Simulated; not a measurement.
Space group Pa-3 (No. 205); a = b = c = 4.7950 Å, α = β = γ = 90.00°

```csv
atom,site,symmetry,x,y,z
V,4a,.-3.,0.0000,0.0000,0.0000
O,8c,.3.,0.3449,0.3449,0.3449
```

In the conventional cell, repeated periodically, the V atom at (0.0000, 0.0000, 0.0000) of the first cell is removed; no atom relaxes.

Task: Give the symmetry of the changed crystal and its independent sites.

Result: Trigonal, point group -3 (order 6, from 24), Pearson symbol hR11. Sites in one of the equivalent settings:

Space group R-3, hexagonal axes (No. 148); a = 6.781 Å, b = 6.781 Å, c = 8.305 Å, α = 90.00°, β = 90.00°, γ = 120.00°

```json
[
 {"atom": "V", "site": "9e", "symmetry": "-1", "x": "0.0000", "y": "0.5000", "z": "0.0000"},
 {"atom": "O", "site": "18f", "symmetry": "1", "x": "0.2299", "y": "0.2701", "z": "0.1150"},
 {"atom": "O", "site": "6c", "symmetry": "3.", "x": "0.0000", "y": "0.0000", "z": "0.3449"}
]
```

The structure was relaxed: PBE, magnetic, in a state not proven the lowest, no dispersion term. This is a model phase: the elements were set into a structure type, and it need not exist. By spglib and pymatgen, symprec 0.01 Å.
